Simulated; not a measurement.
**Parameter sweep on AgP (Cmcm, 4 atoms in the cell)**

```yaml
crystal:
  lattice:
    - [1.90724, -5.03994, 0.00000]
    - [1.90724, 5.03994, 0.00000]
    - [0.00000, 0.00000, 3.75863]
  atoms:
    - { symbol: P, position: [0.56400, 0.43600, 0.25000] }
    - { symbol: P, position: [0.43600, 0.56400, 0.75000] }
    - { symbol: Ag, position: [0.85475, 0.14525, 0.25000] }
    - { symbol: Ag, position: [0.14525, 0.85475, 0.75000] }
```

Base run A: PBEsol, default PAW files made with PBE, self-consistent single point.

Its settings: basis.ecutwfc = 30.9 Ry; kpoints.mp_grid.grid = 9 9 9; hamiltonian.xc = pbesol; hamiltonian.pseudopotentials = {kind: paw} (the program's default PAW files); scf.occupations.method = cold; scf.occupations.width = 0.01 Ry.

The starting cell was generated: these elements placed on a structure prototype, without a prior relaxation; it need not be a known phase or ordering of this composition. The program's pressure includes its estimate of the finite-basis (Pulay) stress. The run gives no clean gap (levels at the Fermi energy touch, overlap or are partly filled at this smearing), which alone does not show that the compound is a metal.

Runs:
- B: magnetization.noncollinear: default → true; magnetization.spin_orbit: default → true [PBEsol with spin-orbit coupling]
- C: hamiltonian.pseudopotentials: {kind: paw} (the program's default PAW files) → {kind: paw_fr}; magnetization.noncollinear: default → true; magnetization.spin_orbit: default → false
- D: hamiltonian.xc: pbesol → lda; magnetization.noncollinear: default → true; magnetization.spin_orbit: default → true [LDA (PW92) with spin-orbit coupling]

```csv
run,pressure (GPa),largest force (eV/Å),rough core time (s)
A,-1.30,0.794,10
B,-1.36,0.798,70
C,-1.30,0.794,100
D,-3.93,0.812,80
```

Run C against A: The pressure stays at -1.30 GPa and the largest force stays at 0.794 eV/Å.

Run D against A: The pressure goes from -1.30 to -3.93 GPa and the largest force goes from 0.794 to 0.812 eV/Å.

Keys are those of the program.
